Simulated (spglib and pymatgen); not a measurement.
## Tb2NiAs2 in P6₃/mmc

Space group P6₃/mmc (No. 194); a = b = 4.089 Å, c = 14.331 Å, α = β = 90.00°, γ = 120.00°

| atom | site | symmetry | x | y | z |
|---|---|---|---|---|---|
| Tb | 4f | 3m. | 0.3333 | 0.6667 | 0.1176 |
| Ni | 2b | -6m2 | 0.0000 | 0.0000 | 0.2500 |
| As | 2a | -3m. | 0.0000 | 0.0000 | 0.0000 |
| As | 2d | -6m2 | 0.6667 | 0.3333 | 0.2500 |

Question: Do the factor-group analysis of the Γ-point phonons.

Answer: Point group 6/mmm, 10 atoms in the primitive cell, 30 modes. Γ = A1g + 3B1g + E1g + 3E2g + 4A2u + 2B2u + 4E1u + 2E2u. Acoustic: A2u + E1u. IR active: 3A2u + 3E1u. Raman active: A1g + E1g + 3E2g. Silent: 3B1g + 2B2u + 2E2u. (Labels as in phonopy's character tables, standard setting.)

Question: State what symmetry allows for the dielectric, piezoelectric and elastic tensors.

Answer: 
```
Quantity                                                                               Result
------------------------  -------------------------------------------------------------------
Point group                                                                             6/mmm
Centre of inversion                                                                       yes
Chiral (Sohncke) group                                                                     no
Spontaneous polarisation                                                            forbidden
Dielectric tensor                                       2 independent; non-zero ε11, ε22, ε33
Piezoelectric tensor                                                                 all zero
Elastic tensor            5 independent; non-zero C11, C12, C13, C22, C23, C33, C44, C55, C66
```

(Cartesian frame: a along x, b in the xy plane; Voigt indices.)

Structure: Materials Project mp-1079205, relaxed with DFT. Analysis: spglib and pymatgen, 0.01 Å.
